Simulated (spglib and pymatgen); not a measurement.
## Cs2KFeF6: a form to analyse

Space group Fm-3m (No. 225); a = b = c = 9.208 Å, α = β = γ = 90.00°

| atom | site | symmetry | x | y | z |
|---|---|---|---|---|---|
| K | 4b | m-3m | 0.5000 | 0.5000 | 0.5000 |
| Cs | 8c | -43m | 0.2500 | 0.2500 | 0.2500 |
| Fe | 4a | m-3m | 0.0000 | 0.0000 | 0.0000 |
| F | 24e | 4m.m | 0.0000 | 0.0000 | 0.2145 |

### Question
Treat the ions as point charges Cs +1, K +1, Fe +3, F -1: what are the Madelung potentials and the lattice sum per formula unit?

### Answer
Ewald energy -92.06 eV per Cs2KFeF6 (-8882 kJ/mol). Potentials: K (4b) -10.47 V, Cs (8c) -8.32 V, Fe (4a) -29.90 V, F (24e) 11.22 V (zero of potential: the cell average). This is the point-charge term alone, without repulsion, polarisation or covalency.

Coordinates from mp-559454 of the Materials Project (computed, not measured). Worked out with spglib and pymatgen to 0.01 Å.
